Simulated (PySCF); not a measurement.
Gas-phase reaction: 3 SiCl3NH2 = 2 N + 3 SiHCl3 + NH3

Method: PySCF energies plus ideal-gas RRHO corrections (1 bar). † marks an energy on the PBE0/def2-TZVP geometry and frequencies; other levels use their own. MP2 and CCSD(T) freeze the core. Open shells (unrestricted): N (multiplicity 4); the rest are closed-shell singlets. SiCl3NH2: computed as isolated molecules; such fragments, hydroxides, amides, oligomers or adducts are transient or little studied in the gas. MP2 isn't extrapolated to the basis-set limit. CCSD(T) isn't extrapolated to the basis-set limit.

PBE/def2-TZVP† gives ΔH°(298 K) = 1270 kJ.

### Question
What do MP2/def2-SVP†, PBE/def2-SVP, CCSD(T)/def2-TZVPP† give?

### Answer
MP2/def2-SVP†: 1127 kJ; PBE/def2-SVP: 1274 kJ; CCSD(T)/def2-TZVPP†: 1151 kJ. For scale, ΔH°(298 K) is 1270 kJ at this level, 1240 kJ at ωB97M-V/def2-TZVP†, and runs from 624 to 1756 kJ over the 20 levels computed.
